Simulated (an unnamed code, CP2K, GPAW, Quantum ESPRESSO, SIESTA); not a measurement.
**One structure in several programs: Ti₃Sn (P1, 4 atoms in the cell)**

Self-consistent single point.

```
Ti3Sn
1.0
    4.15693     0.00000     0.00000
    0.00000     4.15693     0.00000
    0.00000     0.00000     4.15693
Ti Sn
3 1
Direct
  0.49342   0.49407   0.00266
  0.00177   0.49836   0.48732
  0.51408   0.01455   0.51090
  0.99073   0.99302   0.99912
```

Shared settings, as the unnamed code writes them: kpoints.mp_grid.grid = 5 5 5; scf.occupations.method = fermi_dirac; scf.occupations.width = 0.01 Ry. Potentials and cutoffs stand in the table.

```json
[
 {"code": "GPAW", "model": "LDA (Perdew-Wang 92), GPAW PAW datasets LDA (gpaw-data 1.0.1)", "pressure (GPa)": "-6.78", "largest force (eV/Å)": "0.791", "cutoff": "850 eV"},
 {"code": "CP2K", "model": "LDA (Pade form), GPW, DZVP-MOLOPT-SR-GTH basis, GTH-PADE potentials (GTH_POTENTIALS)", "pressure (GPa)": "-6.47", "largest force (eV/Å)": "0.761", "cutoff": "grid 600 Ry"},
 {"code": "SIESTA", "model": "LDA PW92, numerical atomic orbitals DZP, PseudoDojo LDA standard norm-conserving potentials (rewritten from UPF to PSML)", "pressure (GPa)": "-7.72", "largest force (eV/Å)": "0.812", "cutoff": "grid 300 Ry"},
 {"code": "Quantum ESPRESSO", "model": "LDA (PZ), GBRV 1.5 ultrasoft (LDA) pseudopotentials", "pressure (GPa)": "-7.65", "largest force (eV/Å)": "0.796", "cutoff": "50 Ry"},
 {"code": "unnamed code", "model": "LDA (PW92), PAW files made with PBE", "pressure (GPa)": "-6.87", "largest force (eV/Å)": "0.793", "cutoff": "30.9 Ry"}
]
```

Size of the force on each atom (eV/Å): Sizes of forces hide their directions.

```csv
code,Ti1,Ti2,Ti3,Sn4
GPAW,0.240,0.467,0.791,0.466
CP2K,0.235,0.455,0.761,0.441
SIESTA,0.242,0.484,0.812,0.487
Quantum ESPRESSO,0.243,0.473,0.796,0.471
unnamed code,0.242,0.472,0.793,0.469
```

On the unnamed code's run: spin polarisation is off.

The spread over the programs that give each value: pressure within 1.25 GPa; largest force within 0.051 eV/Å.

CP2K and SIESTA use small atom-centred bases, whose incompleteness enters pressures, forces and empty levels differently from a plane-wave cutoff. The unnamed code's pressure is given at a fixed set of plane waves, as the other plane-wave codes print theirs. The same LDA comes in different parametrisations, which differ slightly.

The starting cell comes from a database of computed structures (which also holds hypothetical and non-ambient phases and stackings), without a prior relaxation at this level. Its atoms were displaced at random from the sites of space group no. 221.

Keys are those of the unnamed code.
